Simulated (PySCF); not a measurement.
1,1-difluoropropane (C₃H₆F₂), SMILES CCC(F)F. Atoms are numbered in the order given.

```xyz
11

C     -1.7075    -0.4822     0.0000
C     -0.8131     0.7560     0.0000
C      0.6621     0.4193     0.0000
F      0.9811    -0.3246    -1.0983
F      0.9811    -0.3246     1.0983
H     -1.5159    -1.1005     0.8895
H     -2.7700    -0.1976     0.0000
H     -1.5159    -1.1005    -0.8895
H     -1.0086     1.3841    -0.8851
H     -1.0086     1.3841     0.8851
H      1.3104     1.3142     0.0000
```

Coordinates come from a B3LYP-D3(BJ)/def2-SVP optimisation. Other conformers were not sampled.

These are PBE0/def2-TZVP (PySCF) values and carry that method's errors.

ESP charges are fitted to the potential on shells at 1.4 to 2.0 van der Waals radii. Atomic charges (e):

```csv
atom,meta-Löwdin,ESP fit,Löwdin,Mulliken
C1,-0.35,-0.27,-0.32,-0.40
C2,-0.22,0.00,-0.29,-0.17
C3,0.46,0.21,-0.47,0.27
F4,-0.31,-0.19,0.14,-0.20
F5,-0.31,-0.19,0.14,-0.20
H6,0.12,0.10,0.13,0.14
H7,0.12,0.08,0.12,0.13
H8,0.12,0.10,0.13,0.14
H9,0.12,0.05,0.15,0.11
H10,0.12,0.05,0.15,0.11
H11,0.11,0.08,0.12,0.08
```

### Question
Give the Mayer and Wiberg (Löwdin basis) orders of the bonds. (The exact figures need the calculation; the answer reports its results.)

### Answer

```
bond    Mayer  Wiberg
------  -----  ------
C1–C2    1.01    1.29
C2–C3    1.01    1.23
C3–F4    1.06    1.70
C3–F5    1.06    1.70
C1–H6    0.97    0.90
C1–H7    0.97    0.90
C1–H8    0.97    0.90
C2–H9    0.95    0.84
C2–H10   0.95    0.84
C3–H11   0.98    0.87
```
